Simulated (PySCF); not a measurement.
Gas-phase reaction: 3 SiH3I ⇌ SiHI3 + 4 H + 2 SiH2

Computed with PySCF (xtb for GFN2) and rigid-rotor harmonic-oscillator thermochemistry at 1 bar. 'Table' is the NASA 1993 thermochemical table (part measured, part estimated). † marks an energy on the PBE0/def2-TZVP geometry and frequencies; other levels use their own. CCSD(T) freezes the core. Open shells (unrestricted): H (multiplicity 2); the rest are closed-shell singlets. GFN2 has no spin-polarisation term. I: scalar-relativistic def2 core potential, no spin-orbit coupling. For this reaction the table lies outside the span of B3LYP, CCSD(T), M06-2X, MP2, PBE0, r2SCAN, ωB97M-V, ωB97X-V in their largest bases here; which side is off was not settled. CCSD(T) isn't extrapolated to the basis-set limit; its ΔH°(298 K) is 1294.8 kJ in def2-SVP and 1332.6 kJ in def2-TZVPP. The harmonic model lacks anharmonicity and excited electronic states, which grow with temperature; levels with a mode under 35 cm⁻¹ are left out. Soft modes under 120 cm⁻¹ make the harmonic entropy rough for SiHI3. The table's entry may be an old estimate for SiH3I, SiHI3, SiH2 (not checked at source).

| level | ΔH°(298 K), kJ | minus table | ΔG°(1800 K), kJ |
|---|---|---|---|
| table | 1294.5 | - | 425.8 |
| BLYP/def2-TZVP† | 1312.9 | 18.4 | 459.9 |
| CCSD(T)/def2-SVP† | 1294.8 | 0.3 | 441.8 |
| GFN2-xTB | 1613.7 | 319.2 | 773.9 |
| HF/def2-TZVP† | 1165.3 | -129.2 | 312.3 |
| PBE/def2-TZVP† | 1305.4 | 10.9 | 452.4 |
| r2SCAN/def2-TZVP† | 1366.3 | 71.8 | 513.3 |
| ωB97X-V/def2-TZVP† | 1362.7 | 68.2 | 509.7 |
